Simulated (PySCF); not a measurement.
Stepwise substitution at one centre (Ge Br-OCH3). Gas-phase values, no solvent. One relaxed conformer stands for each flexible species; it need not be the lowest. Strings in code marks are SMILES.

Level of theory: PySCF with ωB97X-D3(BJ)/def2-TZVP // PBE0-D3(BJ)/def2-SVP. All candidates: neutral, multiplicity 1. Excitations are Tamm–Dancoff values on a coarser integration grid. The basis has no diffuse functions, so Rydberg states are missing or too high.

```yaml
HOMO: -10.96 eV
T1 excitation (TDA): 5.71 eV
HOMO–LUMO gap: 11.58 eV
```

**Question.** Say which member has these values.
A) `C[O][Ge]([Br])([Br])[O]C` (C–O–Ge–Br torsion -179°, Br–Ge–O–C torsion 63°)
B) `C[O][Ge]([O]C)([O]C)[O]C`
C) `C[O][Ge]([Br])([Br])[Br]` (C–O–Ge–Br torsion 60°)
D) `C[O][Ge]([Br])([O]C)[O]C`

**Answer.** A, `C[O][Ge]([Br])([Br])[O]C` (C–O–Ge–Br torsion -179°, Br–Ge–O–C torsion 63°). The others give `C[O][Ge]([O]C)([O]C)[O]C`: -10.60 eV, 7.07 eV, 13.01 eV; `C[O][Ge]([Br])([O]C)[O]C`: -10.90 eV, 6.46 eV, 12.50 eV; `C[O][Ge]([Br])([Br])[Br]` (C–O–Ge–Br torsion 60°): -11.05 eV, 5.24 eV, 10.85 eV
